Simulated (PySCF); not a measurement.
Gas-phase reaction: 2 CH₃SiH₂ + C₃H₆ (propylene) ⇌ (CH₃)₂Si + (CH₃)₃SiH

Method: PySCF energies (xtb for GFN2) plus ideal-gas RRHO corrections (1 bar). † marks an energy on the PBE0/def2-TZVP geometry and frequencies; other levels use their own. MP2 and CCSD(T) freeze the core. Open shells (unrestricted): CH₃SiH₂ (multiplicity 2); the rest are closed-shell singlets. GFN2 has no spin-polarisation term. B3LYP is the form with VWN-RPA correlation. CH₃SiH₂, (CH₃)₂Si: computed as isolated molecules; such fragments, hydroxides, amides, oligomers or adducts are transient or little studied in the gas. MP2 isn't extrapolated to the basis-set limit. CCSD(T) isn't extrapolated to the basis-set limit.

| level | ΔH°(298 K), kJ |
|---|---|
| B3LYP/def2-TZVP† | -272 |
| BLYP/def2-TZVP† | -259 |
| CCSD(T)/def2-SVP† | … |
| GFN2-xTB | -220 |
| M06-2X/def2-TZVP† | -303 |
| MP2/def2-SVP† | … |
| PBE/def2-SVP | -270 |
| PBE0/def2-TZVP | … |
| r2SCAN/def2-TZVP† | -274 |
| LDA/def2-TZVP† | … |

Problem. Complete the blanks.

Solution. 
- CCSD(T)/def2-SVP†, ΔH°(298 K), kJ: -266
- MP2/def2-SVP†, ΔH°(298 K), kJ: -271
- PBE0/def2-TZVP, ΔH°(298 K), kJ: -285
- LDA/def2-TZVP†, ΔH°(298 K), kJ: -333
